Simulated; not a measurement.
Process, species as SMILES: COB(N)N + 2 B (BH3) + O (H2O) → 2 BN (BNH4) + BO (H3BO) + CO (CH4O) [methanol]
Structures are relaxed separately at B3LYP-D3(BJ)/def2-TZVP, one conformer each, not searched for the lowest.
Geometry of the first species:
```xyz
12

C      1.9003     0.2423    -0.1613
O      0.7962    -0.4281     0.4031
B     -0.5029    -0.0908     0.0664
N     -0.7934     0.9468    -0.8639
N     -1.5283    -0.8389     0.7021
H      1.9302     0.1280    -1.2507
H      2.8078    -0.1957     0.2537
H      1.8924     1.3111     0.0807
H     -1.7289     1.2048    -1.1198
H     -0.0889     1.4901    -1.3266
H     -1.3079    -1.5679     1.3561
H     -2.5095    -0.6994     0.5502
```
Charge 0, spin multiplicity 1.

Wanted: bond separation energy (electronic energy difference), in kcal/mol. Valence correlation only, unless marked. No spin-orbit coupling. No relativistic terms. CBS(X,Y): correlation extrapolated as X^-3; Hartree-Fock from the larger set.

CCSD(T)/CBS(cc-pVTZ,cc-pVQZ) gives -26.2 kcal/mol.

Problem. Another calculation gave -25.7 kcal/mol. Which level was it?
(A) revPBE/def2-TZVPD
(B) wB97X/def2-TZVPD
(C) B3LYP/def2-TZVPD

Solution. B, wB97X/def2-TZVPD. The others give -29.5 (B3LYP), -32.4 (revPBE) kcal/mol.
